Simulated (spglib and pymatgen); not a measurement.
Simulated powder pattern, Co Kα, λ = 1.79026 Å (kinematic, ideal powder, no thermal factors, no anomalous dispersion; the 14 strongest lines at most, above 1 %, up to 2θ = 90°):

```json
[
 {"2θ (°)": "32.62", "I/Imax (%)": "17"},
 {"2θ (°)": "35.08", "I/Imax (%)": "100"},
 {"2θ (°)": "35.55", "I/Imax (%)": "29"},
 {"2θ (°)": "36.07", "I/Imax (%)": "42"},
 {"2θ (°)": "40.86", "I/Imax (%)": "40"},
 {"2θ (°)": "41.44", "I/Imax (%)": "25"},
 {"2θ (°)": "41.91", "I/Imax (%)": "50"},
 {"2θ (°)": "45.81", "I/Imax (%)": "19"},
 {"2θ (°)": "50.23", "I/Imax (%)": "15"},
 {"2θ (°)": "52.99", "I/Imax (%)": "23"},
 {"2θ (°)": "67.48", "I/Imax (%)": "17"},
 {"2θ (°)": "72.59", "I/Imax (%)": "17"},
 {"2θ (°)": "78.61", "I/Imax (%)": "18"},
 {"2θ (°)": "79.89", "I/Imax (%)": "15"}
]
```

Problem. Which structure gives this pattern?
A) NaCaSiO4, P2₁/m (No. 11), a = 5.4083 Å, b = 7.1584 Å, c = 5.4493 Å, α = γ = 90.00°, β = 116.72°
B) CaCo(SiO3)2, C2/c (No. 15), a = 9.9286 Å, b = 9.0386 Å, c = 5.3204 Å, α = γ = 90.00°, β = 105.78°
C) CaAl2SiO6, C2 (No. 5), a = 9.7211 Å, b = 8.7215 Å, c = 5.3371 Å, α = γ = 90.00°, β = 106.08°
D) AlTlSi3O8, P-1 (No. 2), a = 7.3639 Å, b = 7.7821 Å, c = 8.1155 Å, α = 111.10°, β = 105.81°, γ = 103.46°

Solution. C, CaAl2SiO6, C2 (No. 5), a = 9.7211 Å, b = 8.7215 Å, c = 5.3371 Å, α = γ = 90.00°, β = 106.08°

Other candidates: NaCaSiO4, DFT-relaxed, Materials Project mp-1104298; AlTlSi3O8, DFT-relaxed, Materials Project mp-1228177; CaCo(SiO3)2, DFT-relaxed, Materials Project mp-18894.

The structure is the DFT-relaxed one (GGA, GGA+U or r2SCAN) of Materials Project entry mp-1019586. (spglib and pymatgen; tolerance 0.01 Å.)
